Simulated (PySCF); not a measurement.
Gas-phase reaction: SnH2F2 + SnH2Cl2 + SnH2 ⇌ SnF2 + 2 SnH3Cl

Energies from PySCF, thermal terms from the rigid-rotor harmonic-oscillator model, ideal gas at 1 bar. † marks an energy on the PBE0/def2-TZVP geometry and frequencies; other levels use their own. MP2 and CCSD(T) freeze the core. All species are closed-shell singlets. B3LYP is the form with VWN-RPA correlation. Sn: scalar-relativistic def2 core potential, no spin-orbit coupling. SnH2F2, SnH2Cl2, SnH2, SnH3Cl: computed as isolated molecules; such fragments, hydroxides, amides, oligomers or adducts are transient or little studied in the gas. MP2 isn't extrapolated to the basis-set limit; its ΔH°(298 K) is -116.5 kJ in def2-SVP and -135.7 kJ in def2-TZVPP. CCSD(T) isn't extrapolated to the basis-set limit; its ΔH°(298 K) is -112.8 kJ in def2-SVP and -126.0 kJ in def2-TZVPP. The harmonic model lacks anharmonicity and excited electronic states, which grow with temperature; levels with a mode under 35 cm⁻¹ are left out. Soft modes under 120 cm⁻¹ make the harmonic entropy rough for SnH2Cl2.

ΔH° and ΔS° at 298 K: B3LYP/def2-TZVP† -136 kJ, -2 J/K; CCSD(T)/def2-TZVPP† -126 kJ, -2 J/K; MP2/def2-SVP† -117 kJ, -2 J/K; PBE0/def2-SVP† -128 kJ, -2 J/K; PBE0/def2-TZVP -132 kJ, -2 J/K.

Task: With the heat capacities included, give log10 K (1 bar) at 500, 800, 1000, 2000, 2500 K from B3LYP/def2-TZVP†, CCSD(T)/def2-TZVPP†, MP2/def2-SVP†, PBE0/def2-SVP†, PBE0/def2-TZVP.

Result: 
```tsv
T (K)	B3LYP/def2-TZVP†	CCSD(T)/def2-TZVPP†	MP2/def2-SVP†	PBE0/def2-SVP†	PBE0/def2-TZVP
500	14.0	13.0	12.0	13.2	13.7
800	8.7	8.0	7.4	8.1	8.4
1000	6.9	6.4	5.9	6.5	6.7
2000	3.3	3.0	2.8	3.0	3.2
2500	2.5	2.3	2.1	2.4	2.5
```
